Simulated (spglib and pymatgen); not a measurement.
# HoHg in Pm-3m

Space group Pm-3m (No. 221); a = 3.6762 Å, b = 3.6762 Å, c = 3.6762 Å, α = 90.00°, β = 90.00°, γ = 90.00°

```tsv
atom	site	symmetry	x	y	z
Ho	1b	m-3m	0.5000	0.5000	0.5000
Hg	1a	m-3m	0.0000	0.0000	0.0000
```

**Question.** Decompose the zone-centre vibrations into irreducible representations and say which are IR or Raman active.

**Answer.** Point group m-3m, 2 atoms in the primitive cell, 6 modes. Γ = 2T1u. Acoustic: T1u. IR active: T1u. Raman active: none. Silent: none. (Labels as in phonopy's character tables, standard setting.)

Coordinates from mp-1092 of the Materials Project (computed, not measured). By spglib and pymatgen, symprec 0.01 Å.
